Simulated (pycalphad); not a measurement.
**Freezing of Al-Zn alloys with rising Zn**

Computed with pycalphad from the COST 507 light-alloy database (1999), at 1 atm. These are 1990s assessments: newer ones move some temperatures and phases. Amounts are mole fractions of atoms.

Scheil-Gulliver runs (no diffusion in the solid, steps of 2 K) beside full equilibrium.

| alloy | liquidus (°C) | Scheil, half solid (°C) | Scheil, 80 % solid (°C) | Scheil, invariant end (°C) | liquid left at that end | equilibrium solidus (°C) |
|---|---|---|---|---|---|---|
| Al-23.7Zn (at.%) | 581 | 549 | 481 | 381 | 0.09 | 490 |
| Al-31.6Zn (at.%) | 560 | 519 | 424 | 381 | 0.14 | 462 |
| Al-47.4Zn (at.%) | 521 | 455 | at the invariant end | 381 | 0.27 | 432 |
| Al-63.2Zn (at.%) | 481 | 400 | at the invariant end | 381 | 0.43 | 395 |
